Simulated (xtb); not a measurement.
C2H4ClFSi2, SMILES F[Si@@H](Cl)C#C[SiH3]. All values are semi-empirical tight-binding results from xtb (GFN2-xTB unless named), good for trends rather than for accurate numbers. Geometry optimised at GFN2-xTB. The structure was generated by enumeration; whether it is a known compound was not checked.

- orbital gap: 4.62 eV
- dipole moment: 2.53 D
- zero-point energy: 28.7 kcal/mol
- G − E(el) at 298.15 K (modified RRHO): 6.2 kcal/mol
- static polarisability (D4 model): 93.5 bohr³
- solvation energy, GFN2-xTB/ALPB(water): 0.4 kcal/mol
- solvation energy, GFN2-xTB/ALPB(acetone): -4.2 kcal/mol
